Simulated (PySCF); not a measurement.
Gas-phase reaction: 2 GeHCl₃ → GeH₂Cl₂ + GeCl₄

Energies from PySCF, thermal terms from the rigid-rotor harmonic-oscillator model, ideal gas at 1 bar. † marks an energy on the PBE0/def2-TZVP geometry and frequencies. MP2 and CCSD(T) freeze the core. All species are closed-shell singlets. Ge: all electrons, no relativistic terms. MP2 isn't extrapolated to the basis-set limit. CCSD(T) isn't extrapolated to the basis-set limit.

MP2/def2-SVP† gives ΔH°(298 K) = 5 kJ.

Q: What do PBE/def2-TZVP†, CCSD(T)/def2-SVP†, CCSD(T)/def2-TZVPP† give?

A: PBE/def2-TZVP†: 9 kJ; CCSD(T)/def2-SVP†: 6 kJ; CCSD(T)/def2-TZVPP†: 7 kJ. For scale, ΔH°(298 K) is 5 kJ at this level, 8 kJ at ωB97M-V/def2-TZVP†, and runs from 5 to 12 kJ over the 20 levels computed.
